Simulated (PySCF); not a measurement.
C2HF4, SMILES F[C](F)C(F)F (connectivity only; charge and spin as stated), charge +1, multiplicity 1.

Coordinates come from a B3LYP-D3(BJ)/def2-SVP optimisation. The multiplicity is an assumed one; other spin states were not compared. The isomer is the one that the SMILES or the coordinates give; other isomers of the formula were not compared. The values are those of a single conformer.

The numbers are results of PBE0/def2-TZVP (PySCF), not measurements.

| Item | Value |
|---|---|
| total energy | -475.52911 hartree |
| point group | Cs |
| highest occupied level | -17.10 eV |
| lowest empty level | -10.75 eV |
| orbital gap | 6.34 eV |
| dipole moment about the centre of nuclear charge | 2.98 D |
| mean static polarisability | 24.3 bohr³ (3.59 Å³) |
| polarisability, principal values | 19.4, 26.5, 26.8 bohr³ |
